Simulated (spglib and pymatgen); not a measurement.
**CeMgPd: a form to analyse**

A powder of CeMgPd is hexagonal.

Simulated powder pattern, Co Kα, λ = 1.79026 Å (kinematic, ideal powder, no thermal factors, no anomalous dispersion; the 18 strongest lines at most, above 1 %, up to 2θ = 90°):

| 2θ (°) | I/Imax (%) |
|---|---|
| 15.49 | 9.0 |
| 25.19 | 10 |
| 26.99 | 34 |
| 31.27 | 23 |
| 37.25 | 74 |
| 40.57 | 100 |
| 41.77 | 22 |
| 47.69 | 27 |
| 49.41 | 24 |
| 51.71 | 21 |
| 55.65 | 11 |
| 58.14 | 17 |
| 64.35 | 22 |
| 68.56 | 10 |
| 72.97 | 15 |
| 77.59 | 22 |
| 79.40 | 8.2 |
| 81.51 | 13 |

Q: Index the lines and give the lattice centring and cell parameters.

A: Centring P, a = 7.670 Å, b = 7.670 Å, c = 4.105 Å, α = 90.00°, β = 90.00°, γ = 120.00°. Lines: 15.49° (1 0 -1 0), 25.19° (0001), 26.99° (1 1 -2 0), 31.27° (2 0 -2 0), 37.25° (1 1 -2 1), 40.57° (2 0 -2 1), 41.77° (2 1 -3 0), 47.69° (3 0 -3 0), 49.41° (2 1 -3 1), 51.71° (0002), 55.65° (2 2 -4 0), 58.14° (3 1 -4 0), 64.35° (3 1 -4 1), 68.56° (2 1 -3 2), 72.97° (3 0 -3 2), 77.59° (3 2 -5 1), 79.40° (2 2 -4 2), 81.51° (3 1 -4 2). The structure behind the pattern has space group P-62m (No. 189); the lines alone need not fix it.

Coordinates from mp-19731 of the Materials Project (computed, not measured). (spglib and pymatgen; tolerance 0.01 Å.)
